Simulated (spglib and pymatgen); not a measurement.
An unreduced description of a crystal follows.

```xyz
25
Lattice="-2.1849 -2.1849 26.9886 2.1849 2.1849 26.9886 0.0000 4.3697 -53.9772" Properties=species:S:1:pos:R:3 pbc="T T T"
Al    -0.0355     1.7561    -0.2264
Al    -0.0355     1.7561    26.7621
Al    -0.0355     1.7561    10.6068
Al    -0.0355     1.7561    21.2781
Al     2.1494     3.9410     5.1767
Al    -0.0355     1.7561   -16.3818
Al    -0.0355     3.9410    -4.1074
Al    -0.0355     1.7561    -5.7105
Al    -0.0355     1.7561    15.9127
Al    -0.0355     3.9410   -47.2243
Al    -0.0355     3.9410   -14.7463
Al    -0.0355     1.7561     5.1767
Al    -0.0355     3.9410   -36.3911
Al    -0.0355     1.7561   -11.0758
Al    -0.0355     3.9410   -25.6443
Au    -0.0355     3.9410   -44.7252
Au    -0.0355     3.9410    -1.5813
Au    -0.0355     3.9410   -23.1505
Cu    -0.0355     3.9410   -33.9406
Cu    -0.0355     3.9410   -12.3173
La    -0.0355     3.9410    -8.4094
La    -0.0355     3.9410   -30.0596
La    -0.0355     3.9410   -19.2480
La    -0.0355     3.9410   -40.7741
La    -0.0355     3.9410     2.3429
```

Task: Reduce this cell to its standard setting and name the space group.

Result: Tetragonal, point group 4mm, Pearson symbol tI50; the primitive cell holds 25 atoms. Sites, in one of the equivalent choices of origin:

Space group I4mm (No. 107); a = b = 4.370 Å, c = 53.977 Å, α = β = γ = 90.00°

| atom | site | symmetry | x | y | z |
|---|---|---|---|---|---|
| La | 2a | 4mm | 0.0000 | 0.0000 | 0.9988 |
| La | 2a | 4mm | 0.0000 | 0.0000 | 0.5984 |
| La | 2a | 4mm | 0.0000 | 0.0000 | 0.1973 |
| La | 2a | 4mm | 0.0000 | 0.0000 | 0.7976 |
| La | 2a | 4mm | 0.0000 | 0.0000 | 0.3976 |
| Al | 2a | 4mm | 0.0000 | 0.0000 | 0.0800 |
| Al | 2a | 4mm | 0.0000 | 0.0000 | 0.6781 |
| Al | 2a | 4mm | 0.0000 | 0.0000 | 0.2791 |
| Al | 2a | 4mm | 0.0000 | 0.0000 | 0.8793 |
| Al | 2a | 4mm | 0.0000 | 0.0000 | 0.4810 |
| Al | 4b | 2mm. | 0.0000 | 0.5000 | 0.0490 |
| Al | 4b | 2mm. | 0.0000 | 0.5000 | 0.1484 |
| Al | 4b | 2mm. | 0.0000 | 0.5000 | 0.2500 |
| Al | 4b | 2mm. | 0.0000 | 0.5000 | 0.3501 |
| Al | 4b | 2mm. | 0.0000 | 0.5000 | 0.4507 |
| Cu | 2a | 4mm | 0.0000 | 0.0000 | 0.5260 |
| Cu | 2a | 4mm | 0.0000 | 0.0000 | 0.1254 |
| Au | 2a | 4mm | 0.0000 | 0.0000 | 0.7249 |
| Au | 2a | 4mm | 0.0000 | 0.0000 | 0.3253 |
| Au | 2a | 4mm | 0.0000 | 0.0000 | 0.9256 |

The structure is the DFT-relaxed one (GGA, GGA+U or r2SCAN) of Materials Project entry mp-1225911. Worked out with spglib and pymatgen to 0.01 Å.
